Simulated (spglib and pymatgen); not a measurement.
Ce2Mg17 in P6₃/mmc

Space group P6₃/mmc (No. 194); a = b = 10.3190 Å, c = 10.1565 Å, α = β = 90.00°, γ = 120.00°

| atom | site | symmetry | x | y | z |
|---|---|---|---|---|---|
| Ce | 2b | -6m2 | 0.0000 | 0.0000 | 0.2500 |
| Ce | 2d | -6m2 | 0.6667 | 0.3333 | 0.2500 |
| Mg | 6g | .2/m. | 0.5000 | 0.5000 | 0.5000 |
| Mg | 12k | .m. | 0.3305 | 0.1652 | 0.0021 |
| Mg | 12j | m.. | 0.0049 | 0.3378 | 0.2500 |
| Mg | 4f | 3m. | 0.3333 | 0.6667 | 0.1053 |

Question: What layers does a cut along (100) meet, and what is the surface unit cell?

Answer: Surface mesh 10.157 Å × 10.319 Å, angle 90.0°, area 104.80 Å². The stacking repeats (up to a lateral shift) every 8.936 Å. Layers (atoms within 0.1 Å grouped), per mesh:

```tsv
layer	height (Å)	atoms	gap to next (Å)
1	0.03	Mg8 Ce	1.49
2	1.51	Mg4	1.49
3	3.00	Mg8 Ce	1.50
4	4.51	Mg4	1.48
5	5.98	Mg6 Ce2	1.48
6	7.46	Mg4	1.50
```

Coordinates from mp-680564 of the Materials Project (computed, not measured). Worked out with spglib and pymatgen to 0.01 Å.
